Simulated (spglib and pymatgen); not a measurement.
```cif
data_EuO3Ti
_chemical_formula_sum 'Eu1 Ti1 O3'
_space_group_name_H-M_alt 'Pm-3m'
_space_group_IT_number 221
_space_group_name_Hall '-P 4 2 3'
_cell_length_a 3.90388
_cell_length_b 3.90388
_cell_length_c 3.90388
_cell_angle_alpha 90.000
_cell_angle_beta 90.000
_cell_angle_gamma 90.000
loop_
_atom_site_label
_atom_site_type_symbol
_atom_site_symmetry_multiplicity
_atom_site_Wyckoff_symbol
_atom_site_fract_x
_atom_site_fract_y
_atom_site_fract_z
_atom_site_occupancy
Eu1 Eu 1 a 0.00000 0.00000 0.00000 1
Ti1 Ti 1 b 0.50000 0.50000 0.50000 1
O1 O 3 c 0.00000 0.50000 0.50000 1
```

Q: Do the factor-group analysis of the Γ-point phonons.

A: Point group m-3m, 5 atoms in the primitive cell, 15 modes. Γ = 4T1u + T2u. Acoustic: T1u. IR active: 3T1u. Raman active: none. Silent: T2u. (Labels as in phonopy's character tables, standard setting.)

Coordinates from mp-22246 of the Materials Project (computed, not measured). By spglib and pymatgen, symprec 0.01 Å.
